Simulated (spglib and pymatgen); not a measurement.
# Nd(CuO₂)₂: a form to analyse

Nd(CuO2)2: monoclinic, a = 8.1037 Å, b = 9.6851 Å, c = 5.7447 Å, α = 90.00°, β = 134.04°, γ = 90.00°.

Question: Compute d for (-1 -1 3) and (013) and their interplanar angle.

Answer: d(-1 -1 3) = 1.592 Å, d(013) = 1.363 Å, angle between normals 21.0°; both lie in the zone [-6 3 -1].

Question: Give the spacings of the planes (-1 1 2) and (301) and the angle between them.

Answer: d(-1 1 2) = 2.507 Å, d(301) = 1.418 Å, angle between normals 51.9°; both lie in the zone [1 7 -3].

Question: Give the spacings of the planes (001) and (1 -2 3) and the angle between them.

Answer: d(001) = 4.130 Å, d(1 -2 3) = 1.137 Å, angle between normals 15.9°; both lie in the zone [210].

Coordinates from mp-4371 of the Materials Project (computed, not measured). (spglib and pymatgen; tolerance 0.01 Å.)
